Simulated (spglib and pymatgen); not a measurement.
**Na₂PdSe₂: one structure**

```
CELL_PARAMETERS angstrom
      1.85461    -5.34266     0.00000
      1.85461     5.34266     0.00000
      0.00000     0.00000    11.29773
ATOMIC_POSITIONS crystal
  Na 0.43652 0.56348 0.37243
  Na 0.56348 0.43652 0.87243
  Na 0.82508 0.17492 0.09360
  Na 0.17492 0.82508 0.59360
  Pd 0.13553 0.86447 0.25161
  Pd 0.86447 0.13553 0.75161
  Se 0.72226 0.27774 0.37312
  Se 0.27774 0.72226 0.87312
  Se 0.54722 0.45278 0.13124
  Se 0.45278 0.54722 0.63124
```

**Question.** Give the reciprocal lattice vectors (with 2π) and the volume of the Brillouin zone.

**Answer.** rows in 1/Å:
```
 1.6939  -0.5880   0.0000
 1.6939   0.5880   0.0000
 0.0000   0.0000   0.5561
```

Zone volume 1.108 Å⁻³.

**Question.** How many irreducible k-points remain of a Γ-centred 6×6×2 mesh, with time reversal?

**Answer.** 26 of 72.

The structure is the DFT-relaxed one (GGA, GGA+U or r2SCAN) of Materials Project entry mp-1078751. Analysis: spglib and pymatgen, 0.01 Å.
